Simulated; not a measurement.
# SnGe2 (model cell, started as cuprite): following an unstable mode

Aim: this structure of SnGe2 (model cell, started as cuprite) is to be tested for unstable modes, and one is followed downhill.

Program: an electronic-structure code. Level of theory: DFT PBEsol, scalar-relativistic, plane waves, PAW. Results are calculated unless marked as measured.

The structure was built from a prototype and need not be the compound's stable phase.

## (1) Starting point

The structure is cubic, space group Pn-3m (No. 224). Conventional cell: a = 5.946 Å, b = 5.946 Å, c = 5.946 Å, α = 90.00°, β = 90.00°, γ = 90.00°. Sn has 4 Ge at 2.57 Å nearest. Ge has 2 Sn at 2.57 Å nearest. Farther neighbours are not listed.

Structure file:

```cif
data_structure
_symmetry_space_group_name_H-M 'Pn-3m:1'
_symmetry_Int_Tables_number 224
_cell_length_a 5.9458
_cell_length_b 5.9458
_cell_length_c 5.9458
_cell_angle_alpha 90.000
_cell_angle_beta 90.000
_cell_angle_gamma 90.000
_cell_volume 210.19
loop_
_atom_site_label
_atom_site_type_symbol
_atom_site_symmetry_multiplicity
_atom_site_Wyckoff_symbol
_atom_site_fract_x
_atom_site_fract_y
_atom_site_fract_z
_atom_site_occupancy
Sn1 Sn 2 a 0.00000 0.00000 0.00000 1
Ge1 Ge 4 b 0.25000 0.25000 0.25000 1
```

## (2) Response at finite wavevector

The cell comes from relaxations at this level that are not shown. Stability and thermal properties need the whole zone. Linear response on a 2×2×2 q mesh gives force constants as far as a supercell of that size would.

The input, input.yaml:

```yaml
crystal:
  lattice:
    - [5.9457589544, 0.0, 0.0]
    - [0.0, 5.9457589544, 0.0]
    - [0.0, 0.0, 5.9457589544]
  atoms:
    - { symbol: Sn, position: [0.0, 0.0, 0.0] }
    - { symbol: Sn, position: [0.5, 0.5, 0.5] }
    - { symbol: Ge, position: [0.25, 0.25, 0.25] }
    - { symbol: Ge, position: [0.75, 0.75, 0.25] }
    - { symbol: Ge, position: [0.75, 0.25, 0.75] }
    - { symbol: Ge, position: [0.25, 0.75, 0.75] }
kpoints:
  mp_grid: { grid: [6, 6, 6] }
hamiltonian:
  xc: pbesol
scf:
  occupations: { method: methfessel_paxton, width: 0.2 }
output:
  eigenvalues: true
phonons:
  method: dfpt
  qmesh: [2, 2, 2]
  temperatures: { t_max: 1000, t_step: 50 }
  qpath:
    path:
      - [[0.0, 0.0, 0.0], [0.0, 0.5, 0.0], [0.5, 0.5, 0.0], [0.0, 0.0, 0.0], [0.5, 0.5, 0.5], [0.0, 0.5, 0.0]]
      - [[0.5, 0.5, 0.5], [0.5, 0.5, 0.0]]
    npoints: 10
```

Started as:

```sh
> dft run input.yaml --threads 8 --pin off --max-ram 14336MiB --backend cpu --events-out ev --progress --plain --runs-dir out
```

Numbers of over 12 decimals in the logs are rounded to 6 here.

What it wrote:

```text
Warning: phonons: the dynamical matrix that this run interpolates holds no multipole term above the dipole-dipole one, and a site of this crystal is no centre of inversion, so its interpolated transverse optical and acoustic branches and sound speeds can stay off near Gamma, and the density of states and the thermodynamics with them. What a run solves at a wave vector of phonons.qpoints, Gamma apart, where the deck admits one, is free of this, and under fd what a larger phonons.supercell samples
Engine: dft, aarch64-unknown-linux-gnu
Pseudopotentials: kind: paw
Pseudopotential: Sn, paw, valence charge 14, recommended cutoff 420 eV (normal), Sn.paw
Pseudopotential: Ge, paw, valence charge 14, recommended cutoff 420 eV (normal), Ge.paw
Functional definition: PBEsol
  exchange = pbesol_x
  correlation = pbesol_c
Crystal: 6 atoms, lattice volume = 210.195 Å³
Basis set: ecut = 420 eV, 4067 PW (Γ), exchange–correlation on 80×80×80 points (8 copies of the dense FFT grid, shifted against one another)
Bands: 51, of which v1, the nominal top of the filled ones, is band 42 counted from 1 (41 counted from 0)
Symmetry: 48 space group operations
k-points: 20 of 216
Non-local potential: Sn, projectors of the file, l = 0: 2, l = 1: 2, l = 2: 2, l = 3: 2
Non-local potential: Ge, projectors of the file, l = 0: 2, l = 1: 2, l = 2: 3, l = 3: 1
PAW form: soft (Blöchl's): semilocal exchange-correlation on the pseudo side does not see the compensation charge
PAW frozen core: Sn, regenerated for the run's functional, and the local potential with it (the file was generated under x = pbe(κ = 0.804, μ = 0.219515), c = pbe(β = 0.066725))
PAW frozen core: Ge, regenerated for the run's functional, and the local potential with it (the file was generated under x = pbe(κ = 0.804, μ = 0.219515), c = pbe(β = 0.066725))
PAW one-centre angular grid: Sn, 590 points (default); XC on 64 Gauss nodes
PAW one-centre angular grid: Ge, 590 points (default); XC on 64 Gauss nodes
Initial density: superposition of atomic densities (neutral atoms: chi_scale 0, normalization atom), corrected by the library's trained network
Initial wavefunctions: pseudopotential atomic-orbital guess
Functional: x = pbesol(κ = 0.804, μ = 0.123457), c = pbesol(β = 0.046)
SCF iter   1: F=—  HF=-28906.553063 eV  |F-HF|=—  |Δ(HF+E_count)|=         —  Δρ=2.15e-3  dr2=1.19e-2  ethr=1.77e-3  ⟨swp⟩=7.0  Hψ=3887  notcnv=0
preconditioner: auto → LDOS  [metal: Δε(μ)=0.079 eV  Ē_g=6.870 eV  σ=0.200 eV  W_gap=0.32  n_scr=32 (ndim 8)  ℏωp=12.5 eV  f_vac=0.019  D(μ)=4.51/eV (n_scr^D=26)  β→1.0]
SCF iter   2: F=—  HF=-28906.547034 eV  |F-HF|=—  |Δ(HF+E_count)|=   6.03e-3  S|Δr|=    0.00e0  Δρ=3.72e-4  dr2=3.07e-4  ethr=1.42e-5  ⟨swp⟩=2.8  Hψ=2065  notcnv=0
SCF iter   3: F=—  HF=-28906.547119 eV  |F-HF|=—  |Δ(HF+E_count)|=   8.49e-5  S|Δr|=    0.00e0  Δρ=2.47e-4  dr2=1.19e-4  ethr=3.65e-7  ⟨swp⟩=2.0  Hψ=1837  notcnv=0
SCF iter   4: F=—  HF=-28906.547022 eV  |F-HF|=—  |Δ(HF+E_count)|=   9.64e-5  S|Δr|=    0.00e0  Δρ=8.14e-5  dr2=1.00e-5  ethr=1.42e-7  ⟨swp⟩=2.0  Hψ=1837  notcnv=0
SCF iter   5: F=—  HF=-28906.547016 eV  |F-HF|=—  |Δ(HF+E_count)|=   6.71e-6  S|Δr|=    0.00e0  Δρ=1.74e-5  dr2=9.41e-7  ethr=1.19e-8  ⟨swp⟩=2.0  Hψ=1836  notcnv=0
SCF iter   6: F=—  HF=-28906.547015 eV  |F-HF|=—  |Δ(HF+E_count)|=   1.06e-7  S|Δr|=    0.00e0  Δρ=6.65e-6  dr2=9.42e-8  ethr=1.12e-9  ⟨swp⟩=2.0  Hψ=1434  notcnv=0
SCF iter   7: F=—  HF=-28906.547016 eV  |F-HF|=—  |Δ(HF+E_count)|=   1.90e-8  S|Δr|=    0.00e0  Δρ=1.59e-6  dr2=4.76e-9  ethr=1.12e-10  ⟨swp⟩=2.0  Hψ=1445  notcnv=0
SCF iter   8: F=—  HF=-28906.547016 eV  |F-HF|=—  |Δ(HF+E_count)|=  8.80e-10  S|Δr|=    0.00e0  Δρ=2.34e-7  dr2=8.66e-11  ethr=5.67e-12  ⟨swp⟩=2.0  Hψ=1852  notcnv=0
SCF iter   9: F=-28906.547016 eV  HF=-28906.547016 eV  |F-HF|=3.64e-12  |Δ(HF+E_count)|=  2.91e-11  S|Δr|=    0.00e0  Δρ=2.39e-8  dr2=1.56e-12  ethr=1.00e-12  ⟨swp⟩=11.8  Hψ=5093  notcnv=0
SCF 1 converged in 9 iterations: F = -28906.547016 eV  dr2 = 1.56e-12
  greatest PAW one-centre occupation: 0.998 electrons in one spin orbital (limit 2), on the Ge atom at site 5 (counted from 0), in its partial waves of l = 2
Initial density: read from a saved state, or passed on in memory by an earlier SCF of this step, an earlier step, the calling program or the single point that the run made first
iter 1 solved again at ethr=6.13e-7 eV; its pass at ethr=3.10e-3 eV (dr2=5.15e-4 eV) is discarded
SCF iter   1: F=—  HF=-28906.547016 eV  |F-HF|=—  |Δ(HF+E_count)|=         —  Δρ=2.23e-6  dr2=1.24e-8  ethr=6.13e-7  ⟨swp⟩=3.0  Hψ=6122  notcnv=0
eigensolver tolerance schedule: the retry pair's looser diagonalisation over-reported the residual by 41690.60 of it (diagonalisation noise at an unbounded share of the residual, at the tolerance the schedule requests for it); recorded, not acted on — ethr = c·dr2/N_el stays at c = 1.0e-1
preconditioner: auto → LDOS  [metal: Δε(μ)=0.071 eV  Ē_g=6.863 eV  σ=0.200 eV  W_gap=0.29  n_scr=32 (ndim 8)  ℏωp=12.5 eV  f_vac=0.015  D(μ)=4.46/eV (n_scr^D=26)  β→1.0]
SCF iter   2: F=—  HF=-28906.547016 eV  |F-HF|=—  |Δ(HF+E_count)|=   4.94e-7  S|Δr|=    0.00e0  Δρ=2.93e-6  dr2=1.41e-8  ethr=1.47e-11  ⟨swp⟩=4.0  Hψ=2890  notcnv=0
SCF iter   3: F=—  HF=-28906.547016 eV  |F-HF|=—  |Δ(HF+E_count)|=   9.64e-9  S|Δr|=    0.00e0  Δρ=1.16e-6  dr2=3.29e-9  ethr=1.47e-11  ⟨swp⟩=2.0  Hψ=1859  notcnv=0
SCF iter   4: F=—  HF=-28906.547016 eV  |F-HF|=—  |Δ(HF+E_count)|=  4.55e-10  S|Δr|=    0.00e0  Δρ=8.60e-7  dr2=1.86e-9  ethr=3.91e-12  ⟨swp⟩=1.0  Hψ=1020  notcnv=0
SCF iter   5: F=—  HF=-28906.547016 eV  |F-HF|=—  |Δ(HF+E_count)|=  3.97e-10  S|Δr|=    0.00e0  Δρ=6.45e-7  dr2=1.02e-9  ethr=2.22e-12  ⟨swp⟩=1.0  Hψ=1020  notcnv=0
SCF iter   6: F=—  HF=-28906.547016 eV  |F-HF|=—  |Δ(HF+E_count)|=  1.89e-10  S|Δr|=    0.00e0  Δρ=5.05e-7  dr2=6.32e-10  ethr=1.22e-12  ⟨swp⟩=1.0  Hψ=1020  notcnv=0
SCF iter   7: F=—  HF=-28906.547016 eV  |F-HF|=—  |Δ(HF+E_count)|=  2.29e-10  S|Δr|=    0.00e0  Δρ=2.22e-7  dr2=1.23e-10  ethr=1.00e-12  ⟨swp⟩=2.0  Hψ=1108  notcnv=0
SCF iter   8: F=—  HF=-28906.547016 eV  |F-HF|=—  |Δ(HF+E_count)|=  4.73e-11  S|Δr|=    0.00e0  Δρ=8.98e-8  dr2=2.12e-11  ethr=1.00e-12  ⟨swp⟩=1.0  Hψ=1020  notcnv=0
SCF iter   9: F=-28906.547016 eV  HF=-28906.547016 eV  |F-HF|=1.09e-11  |Δ(HF+E_count)|=  3.64e-12  S|Δr|=    0.00e0  Δρ=5.46e-8  dr2=6.47e-12  ethr=1.00e-12  ⟨swp⟩=3.3  Hψ=2079  notcnv=0
SCF 2 converged in 9 iterations: F = -28906.547016 eV  dr2 = 6.47e-12
  greatest PAW one-centre occupation: 0.998 electrons in one spin orbital (limit 2), on the Ge atom at site 3 (counted from 0), in its partial waves of l = 2
phonons: the bands overlap, so this run is a metal and interpolates without the dipole-dipole term. If the crystal is really an insulator or semiconductor, its LO-TO splitting is missing
NSCF: frozen V_eff on 20 k-points
NSCF: frozen V_eff on 68 k-points
DFPT response loops at q = (0, 0, 0) (fractional): preconditioner auto → Kerker (q_TF=auto, 2.342 Å⁻¹) (partly filled bands, converged f_vac=0.015); β = 1.00, the filter's whole step (`scf.mixing.beta` (0.50) is not read by the response loops under this deck's `scf.mixing.preconditioner`; to damp them name `kerker` or `kerker_dos`, under which they read `scf.mixing.beta`, and type it under 1.00, their step now; both keys bind the ground state too); Broyden in place of MSR1
NSCF: frozen V_eff on 224 k-points
DFPT response loops at q = (0, 0, -0.5) (fractional): mixed as the last ones told, above
NSCF: frozen V_eff on 224 k-points
DFPT response loops at q = (0, -0.5, -0.5) (fractional): mixed as the last ones told, above
NSCF: frozen V_eff on 136 k-points
DFPT response loops at q = (-0.5, -0.5, -0.5) (fractional): mixed as the last ones told, above
SCF converged after 9 iterations
Stability not checked: this state was not tested for a lower state beside it, because cold or Methfessel-Paxton smearing, or corrected tetrahedra, fill the levels in a way that the test cannot read (fill_not_monotonic; see scf.lower_state_search)
Free energy (F): -28906.547016 eV
Harris-Foulkes:  -28906.547016 eV  (|F-HF|=3.64e-12)
Internal energy: -28906.544917 eV  (E = F + TS)
E sigma→0 (E₀):  -28906.546491 eV
Entropy (-TS):   -0.002099 eV (-0.350 meV/atom)
Fermi energy:    4.936868 eV
--- Per-component energies (eV) ---
  E_band       = -1124.169105
  E_kinetic    = 809.134403
  E_local      = -13641.316772  (includes V_loc(G=0)·N_el)
  E_nonlocal   = 1605.770787
  E_hartree    = 6240.520839
  E_xc         = -1050.711408
  E_vxc        = -442.065900  (∫ρ·V_xc dr)
  E_paw        = -16032.709631  (= ΣΔE_a)
  E_vpaw       = -1936.734973  (= ΣTr[D̂ρ^β])
  E_aug_tail   = 0.001678  (compensation charges beyond the density's cutoff)
  E_ewald      = -6841.476236
  E_core_change = 4.241424  (= ΣΔE_core)
  E_smearing   = -0.002099  (= −TS)
  E_closure    = -0.000000  (closes the sum)
  Σ components = -28906.547016   (vs F -28906.547016, Δ=0.00e0)
--- Band table (eV; the first three rows and the last of 20) ---
  k-point 0: bands = [... 38 lower, 2.4383, 3.2932, 3.2932, 5.6363, 5.6363, 5.6363, 6.4839, 6.4839, ... 5 higher]
  k-point 1: bands = [... 38 lower, 3.3925, 3.4329, 3.5007, 5.3488, 5.3572, 5.3572, 6.3427, 6.3427, ... 5 higher]
  k-point 2: bands = [... 38 lower, 3.6855, 3.8140, 4.4033, 4.7513, 5.1921, 5.1921, 5.8842, 5.9150, ... 5 higher]
  k-point 19: bands = [... 38 lower, 2.9882, 4.7665, 4.7665, 4.7665, 6.4317, 6.4317, 6.6838, 6.6838, ... 5 higher]
--- Phonons (Γ-DFPT): 2 representative perturbations + reference (Σ response iterations 6) ---
  ASR residual: 6.436e-5 → 0.000e0 eV/Å²; symmetrization residual: 4.475e-6 eV/Å²
  ASR residual per site (eV/Å²): 9.30e-6 9.30e-6 6.44e-5 6.44e-5 6.44e-5 6.44e-5
  Γ frequencies (cm⁻¹): -111.75 -111.75 -111.75 -111.55 -111.55 -89.10 -89.10 -89.10 0.00 0.00 0.00 120.99 120.99 120.99 216.96 258.05 258.05 258.05
--- Phonons (arbitrary-q DFPT): 4 irreducible q on the 2×2×2 mesh ---
  q = [0.0000, 0.0000, 0.0000] (star 1, of the zone-centre solve; hermiticity 1.40e-6, symmetrization 8.39e-12): -111.75 -111.75 -111.75 -111.55 -111.55 -89.10 -89.10 -89.10 -0.00 0.00 0.00 120.99 120.99 120.99 216.96 258.05 258.05 258.05
  q = [0.0000, 0.0000, -0.5000] (star 3, 4 solved perturbations in 284 linear systems a pass and spin channel, the states on 112 of 216 k-point pairs; hermiticity 2.28e-6, symmetrization 1.17e-8): -119.39 -119.39 -104.33 -104.33 -96.27 -96.27 -85.41 -85.41 -36.52 -36.52 75.02 75.02 114.70 114.70 241.22 241.22 259.03 259.03
  q = [0.0000, -0.5000, -0.5000] (star 3, 4 solved perturbations in 284 linear systems a pass and spin channel, the states on 112 of 216 k-point pairs; hermiticity 5.02e-6, symmetrization 1.17e-8): -114.80 -114.80 -105.24 -105.24 -92.01 -92.01 -83.60 -83.60 -35.48 -35.48 73.03 73.03 119.47 119.47 236.46 236.46 255.84 255.84
  q = [-0.5000, -0.5000, -0.5000] (star 1, 2 solved perturbations in 108 linear systems a pass and spin channel, the states on 68 of 216 k-point pairs; hermiticity 1.58e-6, symmetrization 1.02e-9): -124.82 -124.82 -124.82 -84.41 -84.41 -84.41 -74.34 -74.34 -35.85 -35.85 -35.85 124.24 124.24 124.24 210.55 259.04 259.04 259.04
  sum rule: each row above includes the acoustic sum rule's correction from the zone centre's row sums; it moved no ω² by more than (0.69 cm⁻¹)²
  mesh force constants: q→R imaginary residual 2.82e-17; ASR residual 6.436e-5 → 0.000e0 eV/Å²; symmetrization residual 7.994e-15 eV/Å²
  interpolated dispersion: 62 rows × 18 modes
  density of states and harmonic sums: on the 12×12×12 q-mesh, interpolated from the force constants of a 2×2×2 supercell (no non-analytic term)
  largest difference from the sums on the solved wave vectors: F 6.77e-2 eV, S 8.51e-5 and C_V 1.91e-5 eV/K
  zero-point energy: 0.084953 eV/cell   skipped modes (ω ≤ 0): 848, of them read as no rigid motion or as one in doubt: 845 (1.005e1 modes/cell left out, lowest -124.82 cm⁻¹)   left out of the sums: 5.58e-1 of the cell's modes: C_V's classical limit lies that fraction below 3 k_B per atom; for a crystal, a wire or a layer, F and S can be off by more, and a phonons.interpolated_qmesh denser along its periods is the remedy for the sampling
```

Run time: 4.9 min. Hardware: 8 threads of Arm Neoverse N1, shared host; peak memory 3.3 GiB.

The column dr2 measures how far the density is from self-consistency, as an energy; F and HF (Harris–Foulkes) agree once it is small.

Numbers from this step:

```yaml
volume_per_atom: 35.03 Å³
gap_on_the_k_mesh: 0 eV
sum_rule_residual_before_enforcement: 6.44e-5 eV/Å²
lowest_frequency_on_the_path: -124.8 cm⁻¹
point_group: m-3m
highest_frequency_on_the_path_or_at_a_solved_wavevector: 259.0 cm⁻¹
highest_optical_mode_at_the_zone_centre_no_lo_to_term: 258.1 cm⁻¹
lowest_optical_zone_centre_mode: -111.8 cm⁻¹
lowest_mode_on_the_q_mesh_acoustic_modes_at_gamma_apart: -124.8 cm⁻¹
```

Frequencies (cm⁻¹) solved at each irreducible wavevector; negative means imaginary. Frequencies by wavevector, by row:

| q in reciprocal lattice units | star | mode 1 | mode 2 | mode 3 | mode 4 | mode 16 | mode 17 | mode 18 |
| --- | --- | --- | --- | --- | --- | --- | --- | --- |
| 0 0 0 | 1 | -111.8 | -111.8 | -111.8 | -111.5 | 258.1 | 258.1 | 258.1 |
| 0 0 -0.5 | 3 | -119.4 | -119.4 | -104.3 | -104.3 | 241.2 | 259 | 259 |
| 0 -0.5 -0.5 | 3 | -114.8 | -114.8 | -105.2 | -105.2 | 236.5 | 255.8 | 255.8 |
| -0.5 -0.5 -0.5 | 1 | -124.8 | -124.8 | -124.8 | -84.4 | 259 | 259 | 259 |

Interpolated from a 2×2×2 q mesh. The phonon branches at the labelled points (cm⁻¹):

| point | branch 1 | branch 2 | branch 3 | branch 4 | branch 15 | branch 16 | branch 17 | branch 18 |
| --- | --- | --- | --- | --- | --- | --- | --- | --- |
| Γ | -112 | -112 | -112 | -112 | 217 | 258 | 258 | 258 |
| halfway | -116 | -116 | -111 | -105 | 226 | 254 | 258 | 258 |
| X | -119 | -119 | -104 | -104 | 241 | 241 | 259 | 259 |
| halfway | -115 | -115 | -109 | -109 | 239 | 239 | 258 | 258 |
| M | -115 | -115 | -105 | -105 | 236 | 236 | 256 | 256 |
| halfway | -114 | -114 | -110 | -110 | 229 | 250 | 257 | 258 |
| Γ | -112 | -112 | -112 | -112 | 217 | 258 | 258 | 258 |
| halfway | -118 | -118 | -101 | -101 | 227 | 249 | 258 | 258 |
| R | -125 | -125 | -125 | -84 | 210 | 259 | 259 | 259 |
| halfway | -120 | -118 | -108 | -103 | 226 | 248 | 257 | 258 |
| X | -119 | -119 | -104 | -104 | 241 | 241 | 259 | 259 |
| jump to R | -125 | -125 | -125 | -84 | 210 | 259 | 259 | 259 |
| halfway | -122 | -122 | -114 | -93 | 219 | 252 | 257 | 257 |
| M | -115 | -115 | -105 | -105 | 236 | 236 | 256 | 256 |

Symmetry leaves 4 wavevectors to solve. The lowest mode among them, the acoustic zeros apart, lies at q = (-0.5, -0.5, -0.5) and is imaginary, 124.8i cm⁻¹, so the energy falls along it.

## (3) The mode frozen in, largest atomic shift 0 Å

The mode followed lies at q = (-0.5, -0.5, -0.5) with frequency 124.8i cm⁻¹ and is 3-fold degenerate, the softest among the wavevectors solved. At small amplitude the distorted cell has space group no. 141 by a symmetry search on the positions. The undistorted cell that holds it gives the zero of energy on the same k mesh.

System of this step: SnGe2 (model cell, started as cuprite). The structure is cubic, space group Pn-3m (No. 224). The conventional cell has a = 5.946 Å, b = 5.946 Å, c = 5.946 Å, α = 90.00°, β = 90.00°, γ = 90.00°. Sn has 4 Ge at 2.57 Å nearest. Ge has 2 Sn at 2.57 Å nearest. Farther neighbours are not listed.

The input, input.yaml:

```yaml
crystal:
  lattice:
    - [5.9457589544, 5.9457589544, 0.0]
    - [5.9457589544, 0.0, 5.9457589544]
    - [5.9457589544, 0.0, -5.9457589544]
  atoms:
    - { symbol: Sn, position: [0.0, 0.5, 0.5] }
    - { symbol: Sn, position: [0.0, 0.0, 1.0] }
    - { symbol: Sn, position: [0.5, 0.25, 0.75] }
    - { symbol: Sn, position: [0.5, 0.75, 0.25] }
    - { symbol: Ge, position: [0.25, 0.125, 0.875] }
    - { symbol: Ge, position: [0.25, 0.625, 0.375] }
    - { symbol: Ge, position: [0.75, 0.125, 0.875] }
    - { symbol: Ge, position: [0.75, 0.625, 0.375] }
    - { symbol: Ge, position: [0.25, 0.625, 0.875] }
    - { symbol: Ge, position: [0.25, 0.125, 0.375] }
    - { symbol: Ge, position: [0.75, 0.125, 0.375] }
    - { symbol: Ge, position: [0.75, 0.625, 0.875] }
kpoints:
  mp_grid: { grid: [6, 6, 6] }
hamiltonian:
  xc: pbesol
scf:
  occupations: { method: methfessel_paxton, width: 0.2 }
output:
  forces: true
  stress: true
  eigenvalues: true
```

What it wrote:

```text
[...]
Crystal: 12 atoms, lattice volume = 420.390 Å³
Basis set: ecut = 420 eV, 8099 PW (Γ), exchange–correlation on 120×120×120 points (8 copies of the dense FFT grid, shifted against one another)
Bands: 101, of which v1, the nominal top of the filled ones, is band 84 counted from 1 (83 counted from 0)
Symmetry: 96 space group operations
[...]
k-points: 16 of 216
[...]
k-point 0: bands = [... 80 lower, 4.7691, 4.7691, 4.7691, 5.6347, 5.6347, 5.6347, 6.4316, 6.4316, ... 13 higher]
  k-point 1: bands = [... 80 lower, 4.6691, 4.6691, 4.9773, 5.3102, 5.3102, 5.6901, 5.9627, 6.2043, ... 13 higher]
  k-point 2: bands = [... 80 lower, 4.3822, 4.3822, 4.9120, 5.0346, 5.0346, 5.0576, 5.6537, 5.6537, ... 13 higher]
  k-point 15: bands = [... 80 lower, 4.0177, 4.0177, 4.3454, 4.3454, 4.9277, 4.9277, 5.3058, 5.3058, ... 13 higher]
[key lines of the parts left out:]
SCF converged after 7 iterations
Free energy (F): -57813.084084 eV
Fermi energy:    4.982114 eV
P = ⅓ Tr σ = 0.1212 GPa (1.212 kbar)
```

Wall time 8.8 s (8 threads); peak memory 2.1 GiB; 66 s of CPU time.

Numbers from this step:

```
pressure                         : 0.1212 GPa
energy from the undistorted cell : 0 meV/atom
```

The run ends at a pressure of 0.12 GPa.

[end of part 1 of 2]

[Logs are printed without paths, hosts, clocks, repeated set-up lines and the standing remarks that a program may print on its own settings, such as how far it seeks lower states.]

[Hosts, paths, dates, database ids (printed as entryN), source tags and the programs' standing remarks are cut or masked in the printed files.]
